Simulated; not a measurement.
Input (CCSD(T)/aug-cc-pV(D+d)Z):
A basis named .json is the Basis Set Exchange file of that set.

Input for the program:
```yaml
crystal:
  periodic: [false, false, false]
  atoms:
    - {symbol: F, position_ang: [1.52215281, -0.02449207, 0.02666782]}
    - {symbol: Si, position_ang: [0.00000000, 0.00000000, 0.00000000]}
    - {symbol: F, position_ang: [-0.73994970, 1.33066329, -0.00835788]}
    - {symbol: F, position_ang: [-0.78220311, -1.30617122, -0.01830993]}
basis:
  gaussian:
    orbitals: aug-cc-pV_D+d_Z.json
total_charge: 1
magnetization: {spin_polarized: false}
correlation: {method: ccsd_t, electrons: outside_noble_gas}
output: {forces: true}
```

End of the output:

```
cycle   3  -18.76101794 eV  change   -9.9e-2 eV  update   1.5e-2
cycle   4  -18.75213929 eV  change    8.9e-3 eV  update   2.7e-3
cycle   5  -18.74769758 eV  change    4.4e-3 eV  update   1.0e-3
cycle   6  -18.74836222 eV  change   -6.6e-4 eV  update   2.8e-4
cycle   7  -18.74837978 eV  change   -1.8e-5 eV  update   7.7e-5
cycle   8  -18.74829542 eV  change    8.4e-5 eV  update   2.2e-5
cycle   9  -18.74829669 eV  change   -1.3e-6 eV  update   6.6e-6
perturbative correction -0.45031339 eV, -0.0165487119 hartree
the calculation of the forces begins
Total energy: -15995.34358332 eV, -587.8180346539 hartree
Atom 0 at     1.522153    -0.024492     0.026668 Å, force     1.167597    -0.018787     0.020456 eV/Å
Atom 1 at     0.000000     0.000000     0.000000 Å, force     0.000000    -0.000000    -0.000000 eV/Å
Atom 2 at    -0.739950     1.330663    -0.008358 Å, force    -0.567593     1.020711    -0.006411 eV/Å
Atom 3 at    -0.782203    -1.306171    -0.018310 Å, force    -0.600004    -1.001924    -0.014045 eV/Å
Dipole moment:    -0.000000     0.000000    -0.000000 e Å
```
